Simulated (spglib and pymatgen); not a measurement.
Space group Ia-3 (No. 206); a = 11.1282 Å, b = 11.1282 Å, c = 11.1282 Å, α = 90.00°, β = 90.00°, γ = 90.00°

```json
[
 {"atom": "Nd", "site": "24d", "symmetry": "2..", "x": "0.0000", "y": "0.2500", "z": "0.2805"},
 {"atom": "Nd", "site": "8a", "symmetry": ".-3.", "x": "0.0000", "y": "0.0000", "z": "0.0000"},
 {"atom": "O", "site": "48e", "symmetry": "1", "x": "0.1005", "y": "0.3593", "z": "0.1284"}
]
```

Primitive lattice vectors (Å):
```
-5.5641   5.5641   5.5641
 5.5641  -5.5641   5.5641
 5.5641   5.5641  -5.5641
```

### Question
Compute the reciprocal basis b1, b2, b3 (a_i·b_j = 2π δ_ij).

### Answer
rows in 1/Å:
```
0.0000  0.5646  0.5646
0.5646  0.0000  0.5646
0.5646  0.5646  0.0000
```

Zone volume 0.3600 Å⁻³.

### Question
Reduce the Γ-centred 4×4×4 Monkhorst–Pack mesh by symmetry and time reversal: how many points are left?

### Answer
8 of 64.

The structure is the DFT-relaxed one (GGA, GGA+U or r2SCAN) of Materials Project entry mp-1045. (spglib and pymatgen; tolerance 0.01 Å.)
